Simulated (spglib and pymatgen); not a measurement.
Space group I4/mmm (No. 139); a = b = 4.1322 Å, c = 15.9749 Å, α = β = γ = 90.00°

```
atom  site  symmetry       x       y       z
----  ----  --------  ------  ------  ------
Zr      4c      mmm.  0.0000  0.5000  0.0000
Zr      4e       4mm  0.0000  0.0000  0.3224
Sb      4e       4mm  0.0000  0.0000  0.1383
```

Question: List the spots of the zero-order Laue zone for the beam along [211].

Answer: one of each Friedel pair, out to 1.00 1/Å (kinematic intensities, thin crystal, no double diffraction; above 0.5 % of the strongest):

```csv
hkl,g (1/Å),d (Å),I (%)
0 1 -1,0.250,4.001,9.2
0 2 -2,0.500,2.000,1.5
2 0 -4,0.545,1.835,5.1
2 1 -5,0.625,1.600,38
2 -2 -2,0.696,1.437,0.7
2 2 -6,0.781,1.281,100
2 -3 -1,0.875,1.143,1.6
2 3 -7,0.976,1.024,13
0 4 -4,1.000,1.000,1.6
```

The structure is the DFT-relaxed one (GGA, GGA+U or r2SCAN) of Materials Project entry mp-31379. Worked out with spglib and pymatgen to 0.01 Å.
